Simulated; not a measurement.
## Parameter sweep on a (001) slab of ScB2 (parent structure as set up here; 12 atoms in the cell)

```
ScB2
1.0
    3.99920     0.00000     0.00000
   -3.99920     3.99920     0.00000
    0.00000     0.00000    25.89750
B Sc
8 4
Direct
  0.50000   0.00000   0.41810
  0.50000   0.50000   0.41810
  0.50000   0.50000   0.30891
  0.50000   0.00000   0.30891
  0.50000   0.00000   0.63649
  0.50000   0.50000   0.63649
  0.50000   0.50000   0.52730
  0.50000   0.00000   0.52730
  0.00000   0.00000   0.47270
  0.00000   0.50000   0.36351
  0.00000   0.00000   0.69109
  0.00000   0.50000   0.58189
```

Base run A: PBE run with an electronic-structure code, self-consistent single point.

Its settings: basis.ecutwfc = 420 eV; kpoints.mp_grid.grid = 6 6 1; hamiltonian.xc = pbe; hamiltonian.pseudopotentials = {kind: paw} (the program's default PAW files); scf.occupations.method = cold; scf.occupations.width = 0.1 eV; efield.axis = 3; efield.dipole_correction = true.

The starting cell was generated: these elements placed on a structure prototype, without a prior relaxation; it need not be a known phase or ordering of this composition. The slab is cut from that crystal, and its faces are unrelaxed. Spin polarisation is off, though cut faces can carry moments; the slab shows no gap. In the base run, forces exceed 1 eV/Å.

ΔF is the free energy per atom less that of run A. 

Run A gave: largest force (eV/Å) 1.752.

Runs:
- B: lattice scaled in the plane by 0.97
- C: lattice scaled in the plane by 0.97; basis.ecutwfc: 420 eV → 250 eV
- D: lattice scaled in the plane by 0.985
- E: lattice scaled in the plane by 0.985; basis.ecutwfc: 420 eV → 250 eV
- F: lattice scaled in the plane by 1.015
- G: lattice scaled in the plane by 1.015; basis.ecutwfc: 420 eV → 250 eV
- H: lattice scaled in the plane by 1.03
- I: lattice scaled in the plane by 1.03; basis.ecutwfc: 420 eV → 250 eV
- J: basis.ecutwfc: 420 eV → 250 eV

**Question.** What does run F change against A?

**Answer.** The free energy goes up by 39.2 meV/atom and the largest force goes from 1.752 to 1.949 eV/Å.

**Question.** What does run J change against A?

**Answer.** The free energy rises by 187 meV/atom and the largest force goes from 1.752 to 1.659 eV/Å.

```
run  ΔF (meV/atom)  largest force (eV/Å)
---  -------------  --------------------
A             0.00                 1.752
B            -66.1                 1.302
C            126.9                 1.206
D            -35.2                 1.541
E            153.1                 1.454
F             39.2                 1.949
G            223.2                 1.856
H             82.0                 2.134
I            263.9                 2.043
J            186.6                 1.659
```

Keys are those of the program.
